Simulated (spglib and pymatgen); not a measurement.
# HoIn$_{5}$Co structure problem

```yaml
crystal:
  lattice:
    - [4.53717, 0.00000, 0.00000]
    - [0.00000, 4.53717, 0.00000]
    - [0.00000, 0.00000, 7.42625]
  atoms:
    - { symbol: Ho, position: [0.00000, 0.00000, 0.00000] }
    - { symbol: In, position: [0.00000, 0.50000, 0.30651] }
    - { symbol: In, position: [0.00000, 0.50000, 0.69349] }
    - { symbol: In, position: [0.50000, 0.00000, 0.30651] }
    - { symbol: In, position: [0.50000, 0.00000, 0.69349] }
    - { symbol: In, position: [0.50000, 0.50000, 0.00000] }
    - { symbol: Co, position: [0.00000, 0.00000, 0.50000] }
```

**Question.** Convert this structure to an XYZ file.

**Answer.** 
```xyz
7
Lattice="4.5372 0.0000 0.0000 0.0000 4.5372 0.0000 0.0000 0.0000 7.4262" Properties=species:S:1:pos:R:3 pbc="T T T"
Ho     0.0000     0.0000     0.0000
In     0.0000     2.2686     2.2762
In     0.0000     2.2686     5.1500
In     2.2686     0.0000     2.2762
In     2.2686     0.0000     5.1500
In     2.2686     2.2686     0.0000
Co     0.0000     0.0000     3.7131
```

Coordinates from mp-21398 of the Materials Project (computed, not measured). Analysis: spglib and pymatgen, 0.01 Å.
